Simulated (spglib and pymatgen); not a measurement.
**ErGa$_{3}$: a form to analyse**

Here is the system:

```
CELL_PARAMETERS angstrom
      4.21184     0.00000     0.00000
      0.00000     4.21184     0.00000
      0.00000     0.00000     4.21184
ATOMIC_POSITIONS crystal
  Er 0.00000 0.00000 0.00000
  Ga 0.50000 0.00000 0.50000
  Ga 0.00000 0.50000 0.50000
  Ga 0.50000 0.50000 0.00000
```

What is the symmetry of this crystal? Give space group, standard cell and sites.

Cubic, point group m-3m, Pearson symbol cP4, Cu3Au type structure; the primitive cell holds 4 atoms. Sites, in one of the equivalent choices of origin:

Space group Pm-3m (No. 221); a = 4.2118 Å, b = 4.2118 Å, c = 4.2118 Å, α = 90.00°, β = 90.00°, γ = 90.00°

```csv
atom,site,symmetry,x,y,z
Er,1a,m-3m,0.0000,0.0000,0.0000
Ga,3c,4/mm.m,0.0000,0.5000,0.5000
```

Structure: Materials Project mp-398, relaxed with DFT. (spglib and pymatgen; tolerance 0.01 Å.)
